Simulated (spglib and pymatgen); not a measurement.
Space group C2/c (No. 15); a = 15.5640 Å, b = 6.6529 Å, c = 5.9790 Å, α = γ = 90.00°, β = 101.93°

```tsv
atom	site	symmetry	x	y	z
Rb	8f	1	0.3838	0.1249	0.0060
Mn	4e	2	0.0000	0.0221	0.2500
Mn	8f	1	0.1931	0.1144	0.5929
O	8f	1	0.0609	0.1653	0.5453
O	8f	1	0.2393	0.1247	0.2906
```

Question: Generate every atomic position in the conventional cell.

Answer: 36 atoms, in fractional coordinates:

| atom | x | y | z |
|---|---|---|---|
| Rb | 0.1162 | 0.3751 | 0.9940 |
| Rb | 0.1162 | 0.6249 | 0.4940 |
| Rb | 0.3838 | 0.1249 | 0.0060 |
| Rb | 0.3838 | 0.8751 | 0.5060 |
| Rb | 0.6162 | 0.1249 | 0.4940 |
| Rb | 0.6162 | 0.8751 | 0.9940 |
| Rb | 0.8838 | 0.3751 | 0.5060 |
| Rb | 0.8838 | 0.6249 | 0.0060 |
| Mn | 0.0000 | 0.0221 | 0.2500 |
| Mn | 0.0000 | 0.9779 | 0.7500 |
| Mn | 0.5000 | 0.4779 | 0.7500 |
| Mn | 0.5000 | 0.5221 | 0.2500 |
| Mn | 0.1931 | 0.1144 | 0.5929 |
| Mn | 0.1931 | 0.8856 | 0.0929 |
| Mn | 0.3069 | 0.3856 | 0.4071 |
| Mn | 0.3069 | 0.6144 | 0.9071 |
| Mn | 0.6931 | 0.3856 | 0.0929 |
| Mn | 0.6931 | 0.6144 | 0.5929 |
| Mn | 0.8069 | 0.1144 | 0.9071 |
| Mn | 0.8069 | 0.8856 | 0.4071 |
| O | 0.0609 | 0.1653 | 0.5453 |
| O | 0.0609 | 0.8347 | 0.0453 |
| O | 0.4391 | 0.3347 | 0.4547 |
| O | 0.4391 | 0.6653 | 0.9547 |
| O | 0.5609 | 0.3347 | 0.0453 |
| O | 0.5609 | 0.6653 | 0.5453 |
| O | 0.9391 | 0.1653 | 0.9547 |
| O | 0.9391 | 0.8347 | 0.4547 |
| O | 0.2393 | 0.1247 | 0.2906 |
| O | 0.2393 | 0.8753 | 0.7906 |
| O | 0.2607 | 0.3753 | 0.7094 |
| O | 0.2607 | 0.6247 | 0.2094 |
| O | 0.7393 | 0.3753 | 0.7906 |
| O | 0.7393 | 0.6247 | 0.2906 |
| O | 0.7607 | 0.1247 | 0.2094 |
| O | 0.7607 | 0.8753 | 0.7094 |

Coordinates from mp-1188117 of the Materials Project (computed, not measured). By spglib and pymatgen, symprec 0.01 Å.
